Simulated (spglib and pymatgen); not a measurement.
This cell was written in a non-standard basis with a shifted origin.

```
CELL_PARAMETERS angstrom
     -2.05644    -1.18729   -16.98082
      4.11289     0.00000     0.00000
     -2.05644    -1.18729    33.96163
ATOMIC_POSITIONS crystal
  As 0.12457 0.06447 0.02665
  As 0.72634 0.06447 0.42489
  As 0.52271 0.06447 0.62852
  As 0.32791 0.06447 0.82332
  Cd 0.57401 0.06447 0.57722
  Ga 0.77554 0.06447 0.37569
  Ga 0.97917 0.06447 0.17205
  Ga 0.17377 0.06447 0.97745
  Ga 0.37711 0.06447 0.77412
  Se 0.93097 0.06447 0.22025
```

Question: Reduce this cell to its standard setting and name the space group.

Answer: Trigonal, point group 3m, Pearson symbol hR10; the primitive cell holds 10 atoms. Sites, in one of the equivalent choices of origin:

Space group R3m, hexagonal axes (No. 160); a = b = 4.1129 Å, c = 50.9425 Å, α = β = 90.00°, γ = 120.00°

```json
[
 {"atom": "Cd", "site": "3a", "symmetry": "3m", "x": "0.0000", "y": "0.0000", "z": "0.9978"},
 {"atom": "Ga", "site": "3a", "symmetry": "3m", "x": "0.0000", "y": "0.0000", "z": "0.5976"},
 {"atom": "Ga", "site": "3a", "symmetry": "3m", "x": "0.0000", "y": "0.0000", "z": "0.1993"},
 {"atom": "Ga", "site": "3a", "symmetry": "3m", "x": "0.0000", "y": "0.0000", "z": "0.8009"},
 {"atom": "Ga", "site": "3a", "symmetry": "3m", "x": "0.0000", "y": "0.0000", "z": "0.4030"},
 {"atom": "As", "site": "3a", "symmetry": "3m", "x": "0.0000", "y": "0.0000", "z": "0.9465"},
 {"atom": "As", "site": "3a", "symmetry": "3m", "x": "0.0000", "y": "0.0000", "z": "0.5484"},
 {"atom": "As", "site": "3a", "symmetry": "3m", "x": "0.0000", "y": "0.0000", "z": "0.1501"},
 {"atom": "As", "site": "3a", "symmetry": "3m", "x": "0.0000", "y": "0.0000", "z": "0.7517"},
 {"atom": "Se", "site": "3a", "symmetry": "3m", "x": "0.0000", "y": "0.0000", "z": "0.3548"}
]
```

Coordinates from mp-1226806 of the Materials Project (computed, not measured). By spglib and pymatgen, symprec 0.01 Å.
